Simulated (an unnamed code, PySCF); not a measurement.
Reaction (SMILES): COB(N)N + 2 B (BH3) + O (H2O) -> 2 BN (BNH4) + BO (H3BO) [borinic acid] + CO (CH4O)
Geometries: B3LYP-D3(BJ)/def2-TZVP minima from the unnamed code, one conformer each, not searched for the lowest. Frequencies are from the unnamed code or PySCF.

Quantity: bond separation energy (enthalpy at 298 K, with B3LYP-D3(BJ) rigid-rotor harmonic-oscillator terms), in kcal/mol. Valence correlation only, unless marked. No spin-orbit coupling. Non-relativistic. CBS marks a two-point X^-3 extrapolation of the correlation energy; Hartree-Fock from the larger set.

```json
[
 {"level": "PBE-D3(BJ)/def2-TZVPD", "program": "unnamed code + dftd3", "bond separation energy (kcal/mol)": "-27.6"},
 {"level": "BLYP-D4/def2-TZVPD", "program": "unnamed code + dftd4", "bond separation energy (kcal/mol)": "-25.3"},
 {"level": "PBE0/def2-SVP", "program": "unnamed code", "bond separation energy (kcal/mol)": "-30.8"},
 {"level": "PBE0-D3(BJ)/def2-TZVPD", "program": "unnamed code + dftd3", "bond separation energy (kcal/mol)": "-24.3"},
 {"level": "r2SCAN0/def2-TZVPD", "program": "unnamed code", "bond separation energy (kcal/mol)": "-22.7"},
 {"level": "CAM-B3LYP-D3(BJ)/def2-TZVPD", "program": "unnamed code + dftd3", "bond separation energy (kcal/mol)": "-23.6"},
 {"level": "wB97X-V/def2-TZVPD", "program": "unnamed code", "bond separation energy (kcal/mol)": "-22.1"}
]
```

### Question
Estimate the value at CCSD(T)/CBS(cc-pVTZ,cc-pVQZ) as computed with the unnamed code.

### Answer
-22.5 kcal/mol, so wB97X-V/def2-TZVPD differs from it by 0.4 kcal/mol.
